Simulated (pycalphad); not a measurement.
Source of the numbers: pycalphad with the COST 507 light-alloy database (1999); pressure 1 atm. The data set is of 1999 and partly superseded. Phase fractions are per mole of atoms.

**Question.** Give the equilibrium state of Zn-17.08Cu (at.%) at 810 K.

**Answer.** HCP_A3, fraction 0.964, with 17.5 Cu at.%; LIQUID, fraction 0.036, with 6.7 Cu at.%.

HCP_A3 is hcp. In Cu-Zn the hcp model also describes the ε phase near CuZn₄.
